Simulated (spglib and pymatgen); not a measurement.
Space group Fm-3m (No. 225); a = 8.168 Å, b = 8.168 Å, c = 8.168 Å, α = 90.00°, β = 90.00°, γ = 90.00°

```csv
atom,site,symmetry,x,y,z
Zr,4b,m-3m,0.5000,0.5000,0.5000
Co,4a,m-3m,0.0000,0.0000,0.0000
F,24e,4m.m,0.0000,0.0000,0.2501
```

Question: Do the factor-group analysis of the Γ-point phonons.

Answer: Point group m-3m, 8 atoms in the primitive cell, 24 modes. Γ = A1g + Eg + T1g + T2g + 4T1u + T2u. Acoustic: T1u. IR active: 3T1u. Raman active: A1g + Eg + T2g. Silent: T1g + T2u. (Labels as in phonopy's character tables, standard setting.)

Question: Can this crystal be polar, piezoelectric or chiral, and how many independent tensor components has it?

Answer: 
```
Property                                                                               Result
------------------------  -------------------------------------------------------------------
Point group                                                                              m-3m
Centre of inversion                                                                       yes
Chiral (Sohncke) group                                                                     no
Spontaneous polarisation                                                            forbidden
Dielectric tensor                                       1 independent; non-zero ε11, ε22, ε33
Piezoelectric tensor                                                                 all zero
Elastic tensor            3 independent; non-zero C11, C12, C13, C22, C23, C33, C44, C55, C66
```

(Cartesian frame: a along x, b in the xy plane; Voigt indices.)

The structure is the DFT-relaxed one (GGA, GGA+U or r2SCAN) of Materials Project entry mp-554222. By spglib and pymatgen, symprec 0.01 Å.
